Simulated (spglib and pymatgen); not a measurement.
Space group P4/mmm (No. 123); a = b = 3.881 Å, c = 3.707 Å, α = β = γ = 90.00°

| atom | site | symmetry | x | y | z |
|---|---|---|---|---|---|
| Cr | 1a | 4/mmm | 0.0000 | 0.0000 | 0.0000 |
| Co | 1c | 4/mmm | 0.5000 | 0.5000 | 0.0000 |
| Pt | 2e | mmm. | 0.0000 | 0.5000 | 0.5000 |

Problem. List the strongest reflections for Co Kα radiation (λ = 1.79026 Å).

Solution. Simulated powder pattern, Co Kα, λ = 1.79026 Å (kinematic, ideal powder, no thermal factors, no anomalous dispersion; the 30 strongest lines at most, above 1 %, up to 2θ = 90°):

```tsv
2θ (°)	I/Imax (%)	hkl
27.95	29	(001)
38.08	27	(110)
47.89	100	(111)
54.95	34	(200)
57.75	15	(002)
62.76	14	(201)
71.29	10	(112)
81.45	11	(220)
83.81	21	(202)
88.16	6.6	(221)
```

Structure: Materials Project mp-570863, relaxed with DFT. By spglib and pymatgen, symprec 0.01 Å.
